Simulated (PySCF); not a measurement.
Al(Cl)(H)(SH) (AlClH₂S), SMILES [SH][AlH][Cl].

Coordinates come from a PBE0-D3(BJ)/def2-TZVP optimisation. The values are those of a single conformer.

These are PBE0-D3(BJ)/def2-TZVP (PySCF) values and carry that method's errors.

Frequencies are harmonic and unscaled.

```
mode  ν (cm⁻¹)  IR (km/mol)  Raman (Å⁴/amu)  depolarisation  moving atoms (share of kinetic energy)
----  --------  -----------  --------------  --------------  --------------------------------------
1          148         10.7             2.4            0.62                Cl 35 %, S 31 %, Al 27 %
2          274         33.0             0.1            0.75                                  H 87 %
3          459         36.6            15.9            0.09                Al 37 %, S 35 %, Cl 25 %
4          463         70.8             1.1            0.75                         H 85 %, Al 14 %
5          559         22.3             7.4            0.75        Al 41 %, H 26 %, Cl 21 %, S 11 %
6          577        107.6             2.2            0.25                         H 82 %, Al 16 %
7          715        172.9             1.8            0.74                         H 79 %, Al 14 %
8         1995        133.9           173.4            0.14                                  H 96 %
9         2708          3.5            89.2            0.23                                  H 97 %
```
